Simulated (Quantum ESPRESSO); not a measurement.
# Collinear magnetic orders of Hf7CoO16 (HfO248 Co2 d4p00) with Quantum ESPRESSO, part 2 of 2

Does Hf7CoO16 (HfO248 Co2 d4p00) prefer parallel or opposed moments?

Quantum ESPRESSO 7.5; PBE; plane waves with GBRV 1.5 PBE potentials, no spin-orbit coupling.

So far, absolute magnetization (μB): step 2 (start 1: ferro ++) 9.75.

## Step 3: Start 2: antiferro +−

The input, pw.in:

```
&CONTROL
  calculation = 'scf'
  prefix = 'pwscf'
  outdir = './tmp'
  pseudo_dir = './pseudo'
  disk_io = 'nowf'
/
&SYSTEM
  ibrav = 0
  celldm(1) = 8
  nat = 48
  ntyp = 4
  ecutwfc = 40
  ecutrho = 280
  nbnd = 245
  occupations = 'smearing'
  smearing = 'fd'
  degauss = 0.00367493
  nspin = 2
  starting_magnetization(1) = 0.1765
  starting_magnetization(2) = 0
  starting_magnetization(3) = 0
  starting_magnetization(4) = -0.1765
/
&ELECTRONS
  conv_thr = 9.6d-08
  electron_maxstep = 150
  mixing_beta = 0.3
/
ATOMIC_SPECIES
Co1    58.9332 co_pbe_v1.2.uspp.F.UPF
Hf    178.4900 hf_pbe_v1.uspp.F.UPF
O      15.9990 o_pbe_v1.2.uspp.F.UPF
Co2    58.9332 co_pbe_v1.2.uspp.F.UPF
CELL_PARAMETERS alat
   2.4174321449275    0.0000000000000    0.0000000000000
   0.0000000000000    2.4448331737346    0.0000000000000
  -0.2002908908703    0.0000000000000    1.2339035233316
ATOMIC_POSITIONS crystal
Co1     0.1377500000    0.0198500000    0.2080000000
Hf      0.3622500000    0.2698500000    0.2920000000
Hf      0.3622500000    0.4801500000    0.7920000000
Hf      0.1377500000    0.2301500000    0.7080000000
O       0.0369500000    0.1659000000    0.3466000000
O       0.4630500000    0.4159000000    0.1534000000
O       0.4630500000    0.3341000000    0.6534000000
O       0.0369500000    0.0841000000    0.8466000000
O       0.2244500000    0.3791000000    0.4800000000
O       0.2755500000    0.1291000000    0.0200000000
O       0.2755500000    0.1209000000    0.5200000000
O       0.2244500000    0.3709000000    0.9800000000
Hf      0.1377500000    0.5198500000    0.2080000000
Hf      0.3622500000    0.7698500000    0.2920000000
Hf      0.3622500000    0.9801500000    0.7920000000
Co2     0.1377500000    0.7301500000    0.7080000000
O       0.0369500000    0.6659000000    0.3466000000
O       0.4630500000    0.9159000000    0.1534000000
O       0.4630500000    0.8341000000    0.6534000000
O       0.0369500000    0.5841000000    0.8466000000
O       0.2244500000    0.8791000000    0.4800000000
O       0.2755500000    0.6291000000    0.0200000000
O       0.2755500000    0.6209000000    0.5200000000
O       0.2244500000    0.8709000000    0.9800000000
Hf      0.6377500000    0.0198500000    0.2080000000
Hf      0.8622500000    0.2698500000    0.2920000000
Hf      0.8622500000    0.4801500000    0.7920000000
Hf      0.6377500000    0.2301500000    0.7080000000
O       0.5369500000    0.1659000000    0.3466000000
O       0.9630500000    0.4159000000    0.1534000000
O       0.9630500000    0.3341000000    0.6534000000
O       0.5369500000    0.0841000000    0.8466000000
O       0.7244500000    0.3791000000    0.4800000000
O       0.7755500000    0.1291000000    0.0200000000
O       0.7755500000    0.1209000000    0.5200000000
O       0.7244500000    0.3709000000    0.9800000000
Hf      0.6377500000    0.5198500000    0.2080000000
Hf      0.8622500000    0.7698500000    0.2920000000
Hf      0.8622500000    0.9801500000    0.7920000000
Hf      0.6377500000    0.7301500000    0.7080000000
O       0.5369500000    0.6659000000    0.3466000000
O       0.9630500000    0.9159000000    0.1534000000
O       0.9630500000    0.8341000000    0.6534000000
O       0.5369500000    0.5841000000    0.8466000000
O       0.7244500000    0.8791000000    0.4800000000
O       0.7755500000    0.6291000000    0.0200000000
O       0.7755500000    0.6209000000    0.5200000000
O       0.7244500000    0.8709000000    0.9800000000
K_POINTS automatic
2 2 3 0 0 0
```

The run is started by

```bash
$ OMP_NUM_THREADS=1 mpirun -n 4 pw.x -in pw.in > pw.out
```

What it wrote:

```text
[banner, memory and clock lines left out]
Program PWSCF v.7.5 starts

     one sub-group per band group will be used

     bravais-lattice index     =            0
     lattice parameter (alat)  =       8.0000  a.u.
     unit-cell volume          =    3733.8313 (a.u.)^3
     number of atoms/cell      =           48
     number of atomic types    =            4
     number of electrons       =       394.00
     number of Kohn-Sham states=          245
     kinetic-energy cutoff     =      40.0000  Ry
     charge density cutoff     =     280.0000  Ry
     scf convergence threshold =      9.6E-08
     mixing beta               =       0.3000
     number of iterations used =            8  plain     mixing
     Exchange-correlation= SLA  PW   PBE  PBE
                           (   1   4   3   4   0   0   0)

     celldm(1)=   8.000000  celldm(2)=   0.000000  celldm(3)=   0.000000
     celldm(4)=   0.000000  celldm(5)=   0.000000  celldm(6)=   0.000000

     crystal axes: (cart. coord. in units of alat)
               a(1) = (   2.417432   0.000000   0.000000 )
               a(2) = (   0.000000   2.444833   0.000000 )
               a(3) = (  -0.200291   0.000000   1.233904 )

     reciprocal axes: (cart. coord. in units 2 pi/alat)
               b(1) = (  0.413662 -0.000000  0.067147 )
               b(2) = (  0.000000  0.409026 -0.000000 )
               b(3) = (  0.000000  0.000000  0.810436 )

     PseudoPot. # 1 for Co read from file:
     co_pbe_v1.2.uspp.F.UPF
     Pseudo is Ultrasoft + core correction, Zval = 17.0

     PseudoPot. # 2 for Hf read from file:
     hf_pbe_v1.uspp.F.UPF
     Pseudo is Ultrasoft + core correction, Zval = 12.0

     PseudoPot. # 3 for O  read from file:
     o_pbe_v1.2.uspp.F.UPF
     Pseudo is Ultrasoft + core correction, Zval =  6.0

     PseudoPot. # 4 for Co read from file:
     co_pbe_v1.2.uspp.F.UPF
     Pseudo is Ultrasoft + core correction, Zval = 17.0

     atomic species   valence    mass     pseudopotential
     Co1              17.00    58.93320     Co( 1.00)
     Hf               12.00   178.49000     Hf( 1.00)
     O                 6.00    15.99900     O ( 1.00)
     Co2              17.00    58.93320     Co( 1.00)

     Starting magnetic structure
     atomic species   magnetization
     Co1             0.176
     Hf              0.000
     O               0.000
     Co2            -0.176

     No symmetry found

   Cartesian axes

     site n.     atom                  positions (alat units)
         1        Co1    tau(   1) = (   0.2913408   0.0485299   0.2566519  )
         2        Hf     tau(   2) = (   0.8172299   0.6597382   0.3602998  )
         3        Hf     tau(   3) = (   0.7170844   1.1738866   0.9772516  )
         4        Hf     tau(   4) = (   0.1911953   0.5626784   0.8736037  )
         5        O      tau(   5) = (   0.0199033   0.4055978   0.4276710  )
         6        O      tau(   6) = (   1.0886673   1.0168061   0.1892808  )
         7        O      tau(   7) = (   0.9885219   0.8168188   0.8062326  )
         8        O      tau(   8) = (  -0.0802422   0.2056105   1.0446227  )
         9        O      tau(   9) = (   0.4464530   0.9268363   0.5922737  )
        10        O      tau(  10) = (   0.6621176   0.3156280   0.0246781  )
        11        O      tau(  11) = (   0.5619722   0.2955803   0.6416298  )
        12        O      tau(  12) = (   0.3463076   0.9067886   1.2092255  )
        13        Hf     tau(  13) = (   0.2913408   1.2709465   0.2566519  )
        14        Hf     tau(  14) = (   0.8172299   1.8821548   0.3602998  )
        15        Hf     tau(  15) = (   0.7170844   2.3963032   0.9772516  )
        16        Co2    tau(  16) = (   0.1911953   1.7850949   0.8736037  )
        17        O      tau(  17) = (   0.0199033   1.6280144   0.4276710  )
        18        O      tau(  18) = (   1.0886673   2.2392227   0.1892808  )
        19        O      tau(  19) = (   0.9885219   2.0392354   0.8062326  )
        20        O      tau(  20) = (  -0.0802422   1.4280271   1.0446227  )
        21        O      tau(  21) = (   0.4464530   2.1492528   0.5922737  )
        22        O      tau(  22) = (   0.6621176   1.5380445   0.0246781  )
        23        O      tau(  23) = (   0.5619722   1.5179969   0.6416298  )
        24        O      tau(  24) = (   0.3463076   2.1292052   1.2092255  )
        25        Hf     tau(  25) = (   1.5000568   0.0485299   0.2566519  )
        26        Hf     tau(  26) = (   2.0259459   0.6597382   0.3602998  )
        27        Hf     tau(  27) = (   1.9258005   1.1738866   0.9772516  )
        28        Hf     tau(  28) = (   1.3999114   0.5626784   0.8736037  )
        29        O      tau(  29) = (   1.2286194   0.4055978   0.4276710  )
        30        O      tau(  30) = (   2.2973834   1.0168061   0.1892808  )
        31        O      tau(  31) = (   2.1972380   0.8168188   0.8062326  )
        32        O      tau(  32) = (   1.1284739   0.2056105   1.0446227  )
        33        O      tau(  33) = (   1.6551691   0.9268363   0.5922737  )
        34        O      tau(  34) = (   1.8708337   0.3156280   0.0246781  )
        35        O      tau(  35) = (   1.7706882   0.2955803   0.6416298  )
[...]
46        O      tau(  46) = (   1.8708337   1.5380445   0.0246781  )
        47        O      tau(  47) = (   1.7706882   1.5179969   0.6416298  )
        48        O      tau(  48) = (   1.5550236   2.1292052   1.2092255  )

     number of k points=     8  Fermi-Dirac smearing, width (Ry)=  0.0037
                       cart. coord. in units 2pi/alat
        k(    1) = (   0.0000000   0.0000000   0.0000000), wk =   0.0833333
        k(    2) = (   0.0000000   0.0000000   0.2701454), wk =   0.1666667
        k(    3) = (   0.0000000  -0.2045129   0.0000000), wk =   0.0833333
        k(    4) = (   0.0000000  -0.2045129   0.2701454), wk =   0.1666667
        k(    5) = (  -0.2068310   0.0000000  -0.0335734), wk =   0.0833333
        k(    6) = (  -0.2068310   0.0000000   0.2365719), wk =   0.1666667
        k(    7) = (  -0.2068310  -0.2045129  -0.0335734), wk =   0.0833333
        k(    8) = (  -0.2068310  -0.2045129   0.2365719), wk =   0.1666667

     Dense  grid:   295461 G-vectors     FFT dimensions: ( 108, 108,  54)

     Smooth grid:   127595 G-vectors     FFT dimensions: (  80,  80,  45)

     Check: negative core charge=   -0.000005
     Generating pointlists ...
     new r_m :   0.1980 (alat units)  1.5841 (a.u.) for type    1
     new r_m :   0.1980 (alat units)  1.5841 (a.u.) for type    2
     new r_m :   0.1980 (alat units)  1.5841 (a.u.) for type    3
     new r_m :   0.1980 (alat units)  1.5841 (a.u.) for type    4

     Initial potential from superposition of free atoms

     starting charge     363.9999, renormalised to     394.0000

     negative rho (up, down):  8.147E-01 8.147E-01
     Starting wfcs are  336 randomized atomic wfcs

     Self-consistent Calculation

     iteration #  1     ecut=    40.00 Ry     beta= 0.30
     Davidson diagonalization with overlap
     ethr =  1.00E-02,  avg # of iterations =  2.0

     negative rho (up, down):  7.934E-01 7.934E-01

     total energy              =   -3804.68666569 Ry
     estimated scf accuracy    <     182.77225060 Ry

     total magnetization       =    -0.00 Bohr mag/cell
     absolute magnetization    =     0.26 Bohr mag/cell

     iteration #  2     ecut=    40.00 Ry     beta= 0.30
     Davidson diagonalization with overlap
     ethr =  1.00E-02,  avg # of iterations =  5.6

     negative rho (up, down):  7.890E-01 7.890E-01

     total energy              =   -3772.11701753 Ry
     estimated scf accuracy    <    1050.20892367 Ry

     total magnetization       =    -0.02 Bohr mag/cell
     absolute magnetization    =     0.48 Bohr mag/cell

     [... further iterations left out ...]

     iteration # 26     ecut=    40.00 Ry     beta= 0.30
     Davidson diagonalization with overlap
     ethr =  1.43E-10,  avg # of iterations =  2.0

     negative rho (up, down):  8.057E-01 8.057E-01

     total energy              =   -3862.32214450 Ry
     estimated scf accuracy    <       0.00000012 Ry

     total magnetization       =    -0.00 Bohr mag/cell
     absolute magnetization    =     8.93 Bohr mag/cell

     iteration # 27     ecut=    40.00 Ry     beta= 0.30
     Davidson diagonalization with overlap
     ethr =  3.07E-11,  avg # of iterations =  2.0

     negative rho (up, down):  8.057E-01 8.057E-01

     Magnetic moment per site  (integrated on atomic sphere of radius R)
     atom   1 (R=0.198)  charge= 14.1727  magn=  2.9248
     atom   2 (R=0.198)  charge=  7.4087  magn=  0.0001
     atom   3 (R=0.198)  charge=  7.4087  magn= -0.0001
     atom   4 (R=0.198)  charge=  7.4102  magn=  0.0001
     atom   5 (R=0.198)  charge=  5.5659  magn=  0.2712
     atom   6 (R=0.198)  charge=  5.6813  magn= -0.0054
     atom   7 (R=0.198)  charge=  5.6813  magn=  0.0054
     atom   8 (R=0.198)  charge=  5.5910  magn=  0.1814
     atom   9 (R=0.198)  charge=  5.6605  magn= -0.0025
     atom  10 (R=0.198)  charge=  5.5866  magn=  0.1750
     atom  11 (R=0.198)  charge=  5.5964  magn=  0.1609
     atom  12 (R=0.198)  charge=  5.6605  magn=  0.0025
     atom  13 (R=0.198)  charge=  7.4102  magn= -0.0001
     atom  14 (R=0.198)  charge=  7.4078  magn= -0.0003
     atom  15 (R=0.198)  charge=  7.4078  magn=  0.0003
     atom  16 (R=0.198)  charge= 14.1725  magn= -2.9250
     atom  17 (R=0.198)  charge=  5.5910  magn= -0.1814
     atom  18 (R=0.198)  charge=  5.6771  magn= -0.0112
     atom  19 (R=0.198)  charge=  5.6771  magn=  0.0113
     atom  20 (R=0.198)  charge=  5.5658  magn= -0.2713
     atom  21 (R=0.198)  charge=  5.4995  magn=  0.1141
     atom  22 (R=0.198)  charge=  5.5964  magn= -0.1609
     atom  23 (R=0.198)  charge=  5.5866  magn= -0.1750
     atom  24 (R=0.198)  charge=  5.4995  magn= -0.1140
[...]
atom  33 (R=0.198)  charge=  5.6627  magn= -0.0012
     atom  34 (R=0.198)  charge=  5.6597  magn=  0.0017
     atom  35 (R=0.198)  charge=  5.6621  magn=  0.0045
     atom  36 (R=0.198)  charge=  5.6627  magn=  0.0012
     atom  37 (R=0.198)  charge=  7.4102  magn= -0.0003
     atom  38 (R=0.198)  charge=  7.4105  magn=  0.0039
     atom  39 (R=0.198)  charge=  7.4105  magn= -0.0039
     atom  40 (R=0.198)  charge=  7.4099  magn=  0.0005
     atom  41 (R=0.198)  charge=  5.6805  magn= -0.0023
     atom  42 (R=0.198)  charge=  5.5703  magn=  0.2247
     atom  43 (R=0.198)  charge=  5.5703  magn= -0.2247
     atom  44 (R=0.198)  charge=  5.6814  magn= -0.0016
     atom  45 (R=0.198)  charge=  5.6612  magn= -0.0094
     atom  46 (R=0.198)  charge=  5.6621  magn= -0.0045
     atom  47 (R=0.198)  charge=  5.6597  magn= -0.0016
     atom  48 (R=0.198)  charge=  5.6612  magn=  0.0094

     End of self-consistent calculation

     [... lines left out ...]
     the Fermi energy is    10.4088 ev

!    total energy              =   -3862.32214449 Ry
     estimated scf accuracy    <       0.00000009 Ry
     smearing contrib. (-TS)   =      -0.00228475 Ry
     internal energy E=F+TS    =   -3862.31985973 Ry

     The total energy is F=E-TS. E is the sum of the following terms:
     one-electron contribution =   -1007.24452757 Ry
     hartree contribution      =     722.49021390 Ry
     xc contribution           =   -1361.54261077 Ry
     ewald contribution        =   -2216.02293529 Ry

     total magnetization       =    -0.00 Bohr mag/cell
     absolute magnetization    =     8.93 Bohr mag/cell

     convergence has been achieved in  27 iterations
```

It took 44 min on 4 MPI ranks of Intel Xeon at 2.70GHz, shared host; peak memory 3.5 GiB.

Spin moment in the atom's sphere by element, in μB:

| element | atoms | mean | spread (r.m.s.) | least | largest |
| --- | --- | --- | --- | --- | --- |
| Co | 2 | 0.00 | 2.92 | -2.92 | 2.92 |
| Hf | 14 | 0.00 | 0.00 | 0.00 | 0.00 |
| O | 32 | 0.00 | 0.12 | -0.27 | 0.27 |

The atoms farthest from the mean of their element:

| atom | x, y, z (Å) | spin moment in the atom's sphere (μB) |
| --- | --- | --- |
| Co1 | 1.23, 0.21, 1.09 | 2.92 |
| Co16 | 0.81, 7.56, 3.70 | -2.92 |
| O20 | -0.34, 6.05, 4.42 | -0.27 |
| O5 | 0.08, 1.72, 1.81 | 0.27 |
| O43 | 9.30, 8.63, 3.41 | -0.22 |
| O42 | 9.73, 9.48, 0.80 | 0.22 |
| O17 | 0.08, 6.89, 1.81 | -0.18 |
| O8 | -0.34, 0.87, 4.42 | 0.18 |

Numbers from this step:

| Item | Value |
| --- | --- |
| smearing term TS | 0.03109 eV |
| magnetization | 0 μB |
| absolute magnetization | 8.927 μB |
| final state | antiferromagnetic |

## Step 4: The states side by side

An order is kept where moments of 0.15 μB or more survive with the typed signs; meshes match where a doubled cell samples the same k points as the first cell.

Orders:

| start | final state | typed order kept | energy over the lowest (meV a seeded atom) | largest site moment (μB) | net moment (μB a cell of the first run) | mesh matched | CPU time (s) |
| --- | --- | --- | --- | --- | --- | --- | --- |
| ferro ++ | ferromagnetic | yes | 59.84 | 2.947 | 9.564 | yes | 12124 |
| antiferro +- | antiferromagnetic | yes | 0 | 2.925 | 0 | yes | 10504 |

## Step 5: Outcome

- lowest state found: antiferromagnetic (from antiferro +-)
- largest site moment: 2.92 μB
- next state with moments: ferromagnetic, 59.8 meV a seeded atom higher

What this shows: The smearing terms TS of the orders run from 16 to 34 meV a seeded atom, so the differences would change at a smaller width: an order with a larger TS is lowered more by the smearing. This is the lowest of 2 collinear or spinless starts, no proof of the ground state. No Hubbard term acts here. In such compounds local and semilocal functionals without one often delocalise the d electrons, and can shrink or lose moments and miss the size, sign and order of the couplings. The smearing term is large for its width, so states at the Fermi level are partly filled: at this level the cell is a metal or has a gap of a few widths at most.

[Logs and program files are shortened in this print: banners, set-up blocks, solver, clock and traceback lines can be left out without a mark of their own.]

[Logs are printed without paths, hosts, clocks, repeated set-up lines and the standing remarks that a program may print on its own settings, such as how far it seeks lower states.]

[Hosts, paths, dates, database ids (printed as entryN), source tags and the programs' standing remarks are cut or masked in the printed files.]

[Where a cell is said to come from a database of computed structures, the database is the Materials Project.]
